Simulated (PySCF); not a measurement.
# One reaction down a group: F, Cl, Br, I

The same gas-phase reaction for F, Cl, Br, I:
- MgH2 + 2 HF → MgF2 + 4 H
- MgH2 + 2 HCl → MgCl2 + 4 H
- MgH2 + 2 HBr → MgBr2 + 4 H
- MgH2 + 2 HI → MgI2 + 4 H

Energies from PySCF, thermal terms from the rigid-rotor harmonic-oscillator model, ideal gas at 1 bar. S°(298 K) at PBE0/def2-TZVP differs from the NASA 1993 table for MgF2 (-10 J/mol/K), MgBr2 (-5 J/mol/K), MgI2 (-7 J/mol/K); whether the harmonic model or the table's entry is off was not settled. † marks an energy on the PBE0/def2-TZVP geometry and frequencies. MP2 freezes the core. Open shells (unrestricted): H (multiplicity 2); the rest are closed-shell singlets. B3LYP is the form with VWN-RPA correlation. For Mg the outer core is correlated in a valence basis, which is rough. I: scalar-relativistic def2 core potential, no spin-orbit coupling. Br: all electrons, no relativistic terms. MgH2: computed as isolated molecules; such fragments, hydroxides, amides, oligomers or adducts are transient or little studied in the gas. MP2 isn't extrapolated to the basis-set limit. The harmonic model lacks anharmonicity and excited electronic states, which grow with temperature; levels with a mode under 35 cm⁻¹ are left out. Soft modes under 120 cm⁻¹ make the harmonic entropy rough for MgCl2, MgBr2, MgI2.

ΔH°(298 K) in kJ, by level:

```csv
level,F,Cl,Br,I
ωB97M-V/def2-TZVP†,532.1,505.4,492.9,502.9
HF/def2-TZVP†,344.1,293.7,272.0,280.2
MP2/def2-SVP†,408.4,402.2,391.2,390.8
PBE/def2-TZVP†,501.8,484.3,473.1,480.3
B3LYP/def2-TZVP†,537.2,521.0,511.7,524.7
```

At ωB97M-V/def2-TZVP†, ΔH° is not monotonic: it is lowest for Br and highest for F, over a range of 39.2 kJ; the steps are -26.7, -12.5, +10.0 kJ. 3 of the 5 levels shown give the same order; MP2/def2-SVP†, B3LYP/def2-TZVP† order the members differently. The levels scatter most for I (244.5 kJ between the highest and the lowest) and least for F (193.1 kJ). ΔS°(298 K) runs from 162.2 to 164.2 J/K, so TΔS° at 298 K spreads over 0.6 kJ among the members, against 39.2 kJ for ΔH°.

Free energies at ωB97M-V/def2-TZVP†:

```json
[
 {"member": "F", "ΔS°(298 K), J/K": "164.2", "ΔG°(298 K), kJ": "483", "ΔG°(1000 K), kJ": "350", "ΔG° changes sign": "none from 298 to 2500 K"},
 {"member": "Cl", "ΔS°(298 K), J/K": "162.9", "ΔG°(298 K), kJ": "457", "ΔG°(1000 K), kJ": "323", "ΔG° changes sign": "2000 to 2500 K"},
 {"member": "Br", "ΔS°(298 K), J/K": "162.9", "ΔG°(298 K), kJ": "444", "ΔG°(1000 K), kJ": "311", "ΔG° changes sign": "2000 to 2500 K"},
 {"member": "I", "ΔS°(298 K), J/K": "162.2", "ΔG°(298 K), kJ": "455", "ΔG°(1000 K), kJ": "321", "ΔG° changes sign": "2000 to 2500 K"}
]
```

The NASA 1993 table holds none of these reactions whole; the comparison is among the levels.
